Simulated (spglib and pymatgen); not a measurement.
Simulated powder pattern, Cu Kα, λ = 1.54184 Å (kinematic, ideal powder, no thermal factors, no anomalous dispersion; the 14 strongest lines at most, above 1 %, up to 2θ = 90°):

```
2θ (°)  I/Imax (%)
------  ----------
24.99           17
35.64          100
44.02          5.4
51.29           18
57.88          7.4
64.02           35
75.48           11
80.96          3.8
86.36           16
```

Question: Which structure gives this pattern?
A) TbZn, Pm-3m (No. 221), a = b = c = 3.5626 Å, α = β = γ = 90.00°
B) TbZn12, I4/mmm (No. 139), a = b = 8.7900 Å, c = 5.0870 Å, α = β = γ = 90.00°
C) ZnS, P3m1 (No. 156), a = b = 3.8051 Å, c = 24.9159 Å, α = β = 90.00°, γ = 120.00°
D) ZnS, F-43m (No. 216), a = b = c = 5.3874 Å, α = β = γ = 90.00°

Answer: A, TbZn, Pm-3m (No. 221), a = b = c = 3.5626 Å, α = β = γ = 90.00°

Other candidates: TbZn12, DFT-relaxed, Materials Project mp-1104493; ZnS, DFT-relaxed, Materials Project mp-556395; ZnS, DFT-relaxed, Materials Project mp-10695.

Coordinates from mp-836 of the Materials Project (computed, not measured). By spglib and pymatgen, symprec 0.01 Å.
